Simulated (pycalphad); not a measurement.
Computed with pycalphad from the COST 507 light-alloy database (1999), at 1 atm. The data set is of 1999 and partly superseded. Amounts are mole fractions of atoms. Kinetics are ignored, which matters at the lower temperatures.

Q: Give the equilibrium state of Ti-8.494Al (wt.%) at 252 °C.

A: hcp, fraction 0.606, with 4.8 Al wt.%; ALM_D019, fraction 0.394, with 14.5 Al wt.%.

Database names, with the compositions (at.%) that they take in these runs: ALM_D019: Ti 77-79 Al 21-23.
